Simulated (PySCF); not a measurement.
Gas-phase reaction: 3 CHF + F = 2 CF2 + CH3

Energies from PySCF (xtb for GFN2), thermal terms from the rigid-rotor harmonic-oscillator model, ideal gas at 1 bar. † marks an energy on the PBE0/def2-TZVP geometry and frequencies; other levels use their own. Open shells (unrestricted): F (multiplicity 2, electronic degeneracy 6), CH3 (multiplicity 2); the rest are closed-shell singlets. GFN2 has no spin-polarisation term. Spin-orbit splitting is ignored; it lowers the true energy and changes the entropy of F. CHF: computed as isolated molecules; such fragments, hydroxides, amides, oligomers or adducts are transient or little studied in the gas. The harmonic model lacks anharmonicity and excited electronic states, which grow with temperature; levels with a mode under 35 cm⁻¹ are left out.

```json
[
 {"level": "BLYP/def2-TZVP†", "ΔE electronic, kJ": "-779", "ΔH°(298 K), kJ": "-767", "ΔS°(298 K), J/K": "-154", "ΔG°(1800 K), kJ": "-488"},
 {"level": "GFN2-xTB", "ΔE electronic, kJ": "-624", "ΔH°(298 K), kJ": "-612", "ΔS°(298 K), J/K": "-152", "ΔG°(1800 K), kJ": "-337"},
 {"level": "PBE0/def2-QZVP†", "ΔE electronic, kJ": "-807", "ΔH°(298 K), kJ": "-795", "ΔS°(298 K), J/K": "-154", "ΔG°(1800 K), kJ": "-516"},
 {"level": "PBE0/def2-SVP†", "ΔE electronic, kJ": "-822", "ΔH°(298 K), kJ": "-810", "ΔS°(298 K), J/K": "-154", "ΔG°(1800 K), kJ": "-531"},
 {"level": "PBE0/def2-TZVP", "ΔE electronic, kJ": "-807", "ΔH°(298 K), kJ": "-795", "ΔS°(298 K), J/K": "-154", "ΔG°(1800 K), kJ": "-516"},
 {"level": "ωB97X-V/def2-TZVP†", "ΔE electronic, kJ": "-783", "ΔH°(298 K), kJ": "-771", "ΔS°(298 K), J/K": "-154", "ΔG°(1800 K), kJ": "-492"}
]
```
ΔH° is lowest at PBE0/def2-SVP† and highest at GFN2-xTB. No reference value is set beside these.
